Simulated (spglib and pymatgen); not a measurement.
An unreduced description of a crystal follows.

```yaml
crystal:
  lattice:
    - [6.75492, 0.00000, 0.00000]
    - [0.41811, -7.72785, -13.47287]
    - [7.17303, 0.00000, -13.47287]
  atoms:
    - { symbol: Cl, position: [0.14190, 0.69776, 0.13851] }
    - { symbol: Cl, position: [0.58217, 0.92198, 0.68678] }
    - { symbol: Cl, position: [0.09378, 0.24702, 0.45873] }
    - { symbol: Cl, position: [0.55269, 0.42198, 0.01128] }
    - { symbol: Cl, position: [0.10583, 0.32404, 0.00473] }
    - { symbol: Cl, position: [0.65351, 0.02280, 0.91046] }
    - { symbol: Cl, position: [0.68299, 0.52280, 0.58596] }
    - { symbol: Cl, position: [0.40253, 0.12074, 0.70803] }
    - { symbol: Cl, position: [0.12985, 0.62074, 0.59251] }
    - { symbol: Cl, position: [0.83315, 0.82404, 0.88921] }
    - { symbol: Cl, position: [0.69116, 0.74702, 0.58925] }
    - { symbol: Cl, position: [0.54452, 0.19776, 0.00799] }
    - { symbol: Hf, position: [0.61784, 0.97239, 0.79862] }
    - { symbol: Hf, position: [0.61784, 0.47239, 0.79862] }
    - { symbol: Hg, position: [0.14530, 0.26763, 0.76492] }
    - { symbol: Hg, position: [0.55482, 0.17715, 0.35540] }
    - { symbol: Hg, position: [0.68086, 0.76763, 0.24184] }
    - { symbol: Hg, position: [0.09038, 0.67715, 0.83232] }
    - { symbol: Hg, position: [0.61784, 0.97239, 0.29862] }
    - { symbol: Hg, position: [0.61784, 0.47239, 0.29862] }
    - { symbol: Se, position: [0.30562, 0.50935, 0.43072] }
    - { symbol: Se, position: [0.00398, 0.00935, 0.09260] }
    - { symbol: Se, position: [0.23170, 0.93543, 0.50464] }
    - { symbol: Se, position: [0.93006, 0.43543, 0.16652] }
```

Problem. Reduce this cell to its standard setting and name the space group.

Solution. Monoclinic, point group 2/m, Pearson symbol mP24; the primitive cell holds 24 atoms. Sites, in one of the equivalent choices of origin:

Space group P2₁/c (No. 14); a = 6.7549 Å, b = 7.7279 Å, c = 13.4794 Å, α = 90.00°, β = 91.78°, γ = 90.00°

```json
[
 {"atom": "Hf", "site": "2b", "symmetry": "-1", "x": "0.5000", "y": "0.5000", "z": "0.5000"},
 {"atom": "Hg", "site": "4e", "symmetry": "1", "x": "0.0062", "y": "0.7048", "z": "0.2615"},
 {"atom": "Hg", "site": "2c", "symmetry": "-1", "x": "0.0000", "y": "0.0000", "z": "0.5000"},
 {"atom": "Se", "site": "4e", "symmetry": "1", "x": "0.1801", "y": "0.4630", "z": "0.1691"},
 {"atom": "Cl", "site": "4e", "symmetry": "1", "x": "0.1941", "y": "0.3517", "z": "0.4422"},
 {"atom": "Cl", "site": "4e", "symmetry": "1", "x": "0.6361", "y": "0.2746", "z": "0.0653"},
 {"atom": "Cl", "site": "4e", "symmetry": "1", "x": "0.6475", "y": "0.4496", "z": "0.3377"}
]
```

The structure is the DFT-relaxed one (GGA, GGA+U or r2SCAN) of Materials Project entry mp-571445. Worked out with spglib and pymatgen to 0.01 Å.
